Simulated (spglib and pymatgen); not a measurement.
Space group P-3m1 (No. 164); a = b = 4.0079 Å, c = 6.8797 Å, α = β = 90.00°, γ = 120.00°

```
atom  site  symmetry       x       y       z
----  ----  --------  ------  ------  ------
Pr      2d       3m.  0.3333  0.6667  0.2802
S       1a      -3m.  0.0000  0.0000  0.0000
O       2d       3m.  0.6667  0.3333  0.3707
```

Task: Expand the sites to the full conventional cell.

Result: 5 atoms, in fractional coordinates:

```tsv
atom	x	y	z
Pr	0.3333	0.6667	0.2802
Pr	0.6667	0.3333	0.7198
S	0.0000	0.0000	0.0000
O	0.3333	0.6667	0.6293
O	0.6667	0.3333	0.3707
```

Structure: Materials Project mp-3236, relaxed with DFT. (spglib and pymatgen; tolerance 0.01 Å.)
